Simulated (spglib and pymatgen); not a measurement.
Simulated powder pattern, Fe Kα, λ = 1.93735 Å (kinematic, ideal powder, no thermal factors, no anomalous dispersion; the 14 strongest lines at most, above 1 %, up to 2θ = 90°):

```
2θ (°)  I/Imax (%)
------  ----------
16.95           16
23.96           13
24.15           30
28.27          100
34.28           29
37.32           14
38.60           32
42.14           31
42.25           19
51.97           11
55.69          8.9
58.46           11
66.70          9.6
66.96          8.8
```

Task: Which structure gives this pattern?
A. LiZr2(AsO4)3, R-3c, hexagonal axes (No. 167), a = b = 9.3344 Å, c = 22.5954 Å, α = β = 90.00°, γ = 120.00°
B. RbZr2(AsO4)3, R-3c, hexagonal axes (No. 167), a = b = 9.1542 Å, c = 25.6112 Å, α = β = 90.00°, γ = 120.00°
C. KZr2(AsO4)3, R-3c, hexagonal axes (No. 167), a = b = 9.2537 Å, c = 24.9322 Å, α = β = 90.00°, γ = 120.00°
D. LiAsH2O4, Pna2₁ (No. 33), a = 6.5903 Å, b = 7.8457 Å, c = 7.3632 Å, α = β = γ = 90.00°

Result: A, LiZr2(AsO4)3, R-3c, hexagonal axes (No. 167), a = b = 9.3344 Å, c = 22.5954 Å, α = β = 90.00°, γ = 120.00°

Other candidates: KZr2(AsO4)3, DFT-relaxed, Materials Project mp-541282; LiAsH2O4, DFT-relaxed, Materials Project mp-23894; RbZr2(AsO4)3, DFT-relaxed, Materials Project mp-1194730.

Structure: Materials Project mp-1195770, relaxed with DFT. Analysis: spglib and pymatgen, 0.01 Å.
